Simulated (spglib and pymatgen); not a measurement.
Input:

```cif
data_Ge4Na8S12
_chemical_formula_sum 'Na8 Ge4 S12'
_space_group_name_H-M_alt 'P 1'
_space_group_IT_number 1
_cell_length_a 6.86535
_cell_length_b 15.32306
_cell_length_c 5.81127
_cell_angle_alpha 90.000
_cell_angle_beta 113.682
_cell_angle_gamma 90.000
loop_
_space_group_symop_operation_xyz
  'x, y, z'
loop_
_atom_site_label
_atom_site_type_symbol
_atom_site_fract_x
_atom_site_fract_y
_atom_site_fract_z
_atom_site_occupancy
Na1 Na 0.45098 0.83252 0.98088 1
Na2 Na 0.54902 0.16748 0.01912 1
Na3 Na 0.54902 0.33252 0.51912 1
Na4 Na 0.45098 0.66748 0.48088 1
Na5 Na 0.21974 0.46906 0.83924 1
Na6 Na 0.78026 0.53094 0.16076 1
Na7 Na 0.78026 0.96906 0.66076 1
Na8 Na 0.21974 0.03094 0.33924 1
Ge1 Ge 0.95017 0.32924 0.14919 1
Ge2 Ge 0.04983 0.67076 0.85081 1
Ge3 Ge 0.04983 0.82924 0.35081 1
Ge4 Ge 0.95017 0.17076 0.64919 1
S1 S 0.61412 0.14344 0.55046 1
S2 S 0.38588 0.85656 0.44954 1
S3 S 0.38588 0.64344 0.94954 1
S4 S 0.61412 0.35656 0.05046 1
S5 S 0.17425 0.06681 0.83071 1
S6 S 0.82575 0.93319 0.16929 1
S7 S 0.82575 0.56681 0.66929 1
S8 S 0.17425 0.43319 0.33071 1
S9 S 0.01929 0.30768 0.80212 1
S10 S 0.98071 0.69232 0.19788 1
S11 S 0.98071 0.80768 0.69788 1
S12 S 0.01929 0.19232 0.30212 1
```

Task: Find the space group, the conventional cell and the occupied Wyckoff positions.

Result: Monoclinic, point group 2/m, Pearson symbol mP24; the primitive cell holds 24 atoms. Sites, in one of the equivalent choices of origin:

Space group P2₁/c (No. 14); a = 6.8654 Å, b = 15.3231 Å, c = 5.8113 Å, α = γ = 90.00°, β = 113.68°

```
atom  site  symmetry       x       y       z
----  ----  --------  ------  ------  ------
Na      4e         1  0.5490  0.1675  0.0191
Na      4e         1  0.2197  0.0309  0.3392
Ge      4e         1  0.0498  0.8292  0.3508
S       4e         1  0.6141  0.3566  0.0505
S       4e         1  0.1742  0.4332  0.3307
S       4e         1  0.0193  0.1923  0.3021
```

Structure: Materials Project mp-4068, relaxed with DFT. Analysis: spglib and pymatgen, 0.01 Å.
